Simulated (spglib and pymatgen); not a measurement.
Space group P-6m2 (No. 187); a = b = 3.669 Å, c = 5.857 Å, α = β = 90.00°, γ = 120.00°

```tsv
atom	site	symmetry	x	y	z
Tb	1e	-6m2	0.6667	0.3333	0.0000
Sm	1b	-6m2	0.0000	0.0000	0.5000
```

Q: Which reflections appear in the electron diffraction pattern down [001]?

A: one of each Friedel pair, out to 0.83 1/Å (kinematic intensities, thin crystal, no double diffraction; above 0.5 % of the strongest):

| hkl | g (1/Å) | d (Å) | I (%) |
|---|---|---|---|
| 100 | 0.315 | 3.178 | 59 |
| 1 -1 0 | 0.315 | 3.178 | 59 |
| 010 | 0.315 | 3.178 | 59 |
| 2 -1 0 | 0.545 | 1.835 | 100 |
| 110 | 0.545 | 1.835 | 100 |
| 1 -2 0 | 0.545 | 1.835 | 100 |
| 200 | 0.629 | 1.589 | 19 |
| 2 -2 0 | 0.629 | 1.589 | 19 |
| 020 | 0.629 | 1.589 | 19 |
| 3 -1 0 | 0.833 | 1.201 | 11 |
| 3 -2 0 | 0.833 | 1.201 | 11 |
| 210 | 0.833 | 1.201 | 11 |
| 2 -3 0 | 0.833 | 1.201 | 11 |
| 120 | 0.833 | 1.201 | 11 |
| 1 -3 0 | 0.833 | 1.201 | 11 |

The structure is the DFT-relaxed one (GGA, GGA+U or r2SCAN) of Materials Project entry mp-1187372. Analysis: spglib and pymatgen, 0.01 Å.
